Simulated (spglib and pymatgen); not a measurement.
```
CELL_PARAMETERS angstrom
      0.00000     3.50443     3.50443
      3.50443     0.00000     3.50443
      3.50443     3.50443     0.00000
ATOMIC_POSITIONS crystal
  Tb 0.00000 0.00000 0.00000
  Mg 0.25000 0.25000 0.25000
  Co 0.62522 0.12434 0.62522
  Co 0.62522 0.62522 0.12434
  Co 0.62522 0.62522 0.62522
  Co 0.12434 0.62522 0.62522
```

Problem. What is the symmetry of this crystal? Give space group, standard cell and sites.

Solution. Cubic, point group -43m, Pearson symbol cF24; the primitive cell holds 6 atoms. Sites, in one of the equivalent choices of origin:

Space group F-43m (No. 216); a = 7.0089 Å, b = 7.0089 Å, c = 7.0089 Å, α = 90.00°, β = 90.00°, γ = 90.00°

| atom | site | symmetry | x | y | z |
|---|---|---|---|---|---|
| Tb | 4a | -43m | 0.0000 | 0.0000 | 0.0000 |
| Mg | 4d | -43m | 0.7500 | 0.7500 | 0.7500 |
| Co | 16e | .3m | 0.3748 | 0.3748 | 0.3748 |

The structure is the DFT-relaxed one (GGA, GGA+U or r2SCAN) of Materials Project entry mp-1070837. Worked out with spglib and pymatgen to 0.01 Å.
